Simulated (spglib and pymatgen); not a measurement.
Simulated powder pattern, Cu Kα, λ = 1.54184 Å (kinematic, ideal powder, no thermal factors, no anomalous dispersion; the 14 strongest lines at most, above 1 %, up to 2θ = 90°):

```
2θ (°)  I/Imax (%)
------  ----------
13.13           61
21.61           41
22.20           35
29.18          100
31.17           83
32.76           22
35.43           16
48.19           18
50.02           17
50.71           15
50.82           24
56.29           15
57.48           15
61.08           18
```

Q: Which structure gives this pattern?
A) Mg2BiAsO6, Cmcm (No. 63), a = 8.0097 Å, b = 12.4830 Å, c = 5.4679 Å, α = β = γ = 90.00°
B) MgZn2(AsO4)2, P2₁/c (No. 14), a = 5.3527 Å, b = 8.5851 Å, c = 9.0298 Å, α = γ = 90.00°, β = 119.76°
C) Mg2VBiO6, Cmcm (No. 63), a = 8.0147 Å, b = 12.6162 Å, c = 5.5201 Å, α = β = γ = 90.00°
D) Ba4Mg(BiO4)3, Im-3m (No. 229), a = b = c = 8.6380 Å, α = β = γ = 90.00°

A: A, Mg2BiAsO6, Cmcm (No. 63), a = 8.0097 Å, b = 12.4830 Å, c = 5.4679 Å, α = β = γ = 90.00°

Other candidates: Mg2VBiO6, DFT-relaxed, Materials Project mp-23111; Ba4Mg(BiO4)3, DFT-relaxed, Materials Project mp-1147558; MgZn2(AsO4)2, DFT-relaxed, Materials Project mp-1210656.

Structure: Materials Project mp-561518, relaxed with DFT. (spglib and pymatgen; tolerance 0.01 Å.)
